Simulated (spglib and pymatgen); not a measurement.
# Ca3In in Fm-3m

Space group Fm-3m (No. 225); a = 8.072 Å, b = 8.072 Å, c = 8.072 Å, α = 90.00°, β = 90.00°, γ = 90.00°

| atom | site | symmetry | x | y | z |
|---|---|---|---|---|---|
| Ca | 8c | -43m | 0.2500 | 0.2500 | 0.2500 |
| Ca | 4b | m-3m | 0.5000 | 0.5000 | 0.5000 |
| In | 4a | m-3m | 0.0000 | 0.0000 | 0.0000 |

In the conventional cell, repeated periodically, the Ca atom at (0.2500, 0.2500, 0.2500) of the first cell is removed; no atom relaxes.

### Question
What space group results, and how do the sites split?

### Answer
Cubic, point group -43m (order 24, from 48), Pearson symbol cP15. Sites in one of the equivalent settings:

Space group P-43m (No. 215); a = b = c = 8.072 Å, α = β = γ = 90.00°

```csv
atom,site,symmetry,x,y,z
Ca,3c,-42.m,0.0000,0.5000,0.5000
Ca,3d,-42.m,0.0000,0.0000,0.5000
Ca,4e,.3m,0.2500,0.2500,0.2500
In,4e,.3m,0.7500,0.7500,0.7500
Ca,1b,-43m,0.5000,0.5000,0.5000
```

Coordinates from mp-20581 of the Materials Project (computed, not measured). By spglib and pymatgen, symprec 0.01 Å.
